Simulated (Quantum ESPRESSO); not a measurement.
# Biaxial strain on 12 2H sheets: stiffness and gap

How stiff are these sheets, and does stretching close or open their gaps?

Set-up. Quantum ESPRESSO 7.5 driven by ASE, PBE with GBRV files, ESM (bc1). Cells relaxed under PBE are strained by 0, ±1.5 and ±3 % in the plane with atomic heights clamped; E = A K ε² with K = (C11 + C22)/2 + C12, which is C11 + C12 for hexagonal sheets.

The runs side by side:

| sheet | area a cell (Å²) | K (N/m) | gap at −3 % (eV) | at 0 (eV) | at +3 % (eV) | slope from −1.5 % to 0, and from 0 to +1.5 % (eV per %) |
| --- | --- | --- | --- | --- | --- | --- |
| 2H-MoOS | 7.79 | 264 | 1.53 | 1.09 | 0.72 | −0.142, −0.129 |
| 2H-WOS* | 7.83 | 296 | 1.99 | 1.54 | 1.09 | −0.173, −0.157 |
| 2H-MoOSe | 8.15 | 243 | 1.13 | 0.79 | 0.51 | −0.108, −0.098 |
| 2H-CrSSe* | 8.47 | 164 | 1.01 | 0.83 | 0.55 | −0.065, −0.101 |
| 2H-MoS2* | 8.78 | 202 | 1.92 | 1.66 | 1.19 | −0.111, −0.166 |
| 2H-WS2* | 8.80 | 223 | 1.99 | 1.81 | 1.34 | −0.115, −0.151 |
| 2H-MoSSe* | 9.15 | 186 | 1.72 | 1.56 | 1.12 | −0.102, −0.152 |
| 2H-WSSe* | 9.16 | 204 | 1.80 | 1.70 | 1.28 | −0.077, −0.126 |
| 2H-TiCl2 | 9.30 | 116 | 0.93 | 0.94 | 0.93 | 0.000, −0.001 |
| 2H-WSe2* | 9.55 | 187 | 1.65 | 1.55 | 1.28 | −0.079, −0.095 |
| 2H-HfCl2* | 9.71 | 139 | 0.94 | 1.05 | 1.10 | +0.035, +0.016 |
| 2H-CrSeTe* | 9.73 | 139 | 0.78 | 0.62 | 0.39 | −0.059, −0.080 |

**Reading.** The stiffness runs from 116 (2H-TiCl2) to 296 N/m (2H-WOS). It falls as the cell grows, loosely (correlation −0.83). Stretching by 1.5 % narrows the gap by over 0.02 eV in 10 of the sheets and widens it by as much in 1. In 9 the gap or a band edge bends along the series by over 0.025 eV a step (starred), as when another valley becomes the edge.

**Limits.** Clamped heights make sheets with several atomic planes too stiff and shift their band edges, so small slopes could change sign. Local and semilocal gaps are too small, and spin-orbit coupling is left out. Many of these sheets are model structures whose stability was not tested.

Wall times in the study that this comes from, which may hold more runs than are used here (Quantum ESPRESSO, whole script of 5 runs, PBE, cutoff 40 Ry), on shared hosts:

| formula | k-mesh | hardware | wall time |
| --- | --- | --- | --- |
| MoSO | 18×18×1 | 2 MPI ranks of Arm Neoverse V2 | 5.1 min |
| WSO | 12×12×1 | 2 MPI ranks of Arm Neoverse V2 | 3.4 min |
| MoSeO | 12×12×1 | 2 MPI ranks of AMD EPYC 7R13 (Zen 3) | 3.2 min |
| CrSeS | 12×12×1 | 2 MPI ranks of Arm Neoverse V2 | 3.5 min |
| MoS2 | 12×12×1 | 2 MPI ranks of Arm Neoverse N1 | 6.5 min |
| WS2 | 12×12×1 | 2 MPI ranks of Arm Neoverse V2 | 4.2 min |
| MoSeS | 12×12×1 | 2 MPI ranks of Arm Neoverse V1 | 4.7 min |
| WSeS | 12×12×1 | 2 MPI ranks of Arm Neoverse N1 | 9.1 min |
| TiCl2 | 12×12×1 | 2 MPI ranks of Arm Neoverse V1 | 5.1 min |
| WSe2 | 12×12×1 | 2 MPI ranks of Arm Neoverse N1 | 7.2 min |
| HfCl2 | 12×12×1 | 2 MPI ranks of Intel Xeon Platinum 8488C (Sapphire Rapids) | 4.2 min |
| CrTeSe | 12×12×1 | 4 MPI ranks of Arm Neoverse V2 | 2.1 min |
